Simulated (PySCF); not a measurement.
Ligand exchange on a metal centre used in film growth or etching (Zr Cl-OH). Isolated molecules, 0 K electronic values unless said otherwise. One relaxed conformer stands for each flexible species; it need not be the lowest.

Quantity: redistribution energy (mixed species minus the weighted end members), in kJ/mol.

Level 1: PBE-D3(BJ)/def2-TZVP // PBE-D3(BJ)/def2-SVP (PySCF)
Level 2: B3LYP/6-31G* (LANL2DZ on Zr) // PBE-D3(BJ)/def2-SVP (PySCF)
Level 3: M06-2X/6-31G* (LANL2DZ on Zr) // PBE-D3(BJ)/def2-SVP (PySCF)
Level 4: PBE/6-31G* (LANL2DZ on Zr) // PBE-D3(BJ)/def2-SVP (PySCF)

```csv
species,level 2,level 3,level 4
3 of 4 Cl replaced by OH: [Zr(Cl)(OH)3],-22.60,-21.84,-22.39
1 of 4 Cl replaced by OH: [Zr(Cl)3(OH)],-18.45,-17.69,-18.03
2 of 4 Cl replaced by OH: [Zr(Cl)2(OH)2],-27.64,-26.67,-27.27
```

**Question.** What does level 1 give for each?

**Answer.** 
- 3 of 4 Cl replaced by OH: [Zr(Cl)(OH)3]: -15.27
- 1 of 4 Cl replaced by OH: [Zr(Cl)3(OH)]: -13.34
- 2 of 4 Cl replaced by OH: [Zr(Cl)2(OH)2]: -19.26
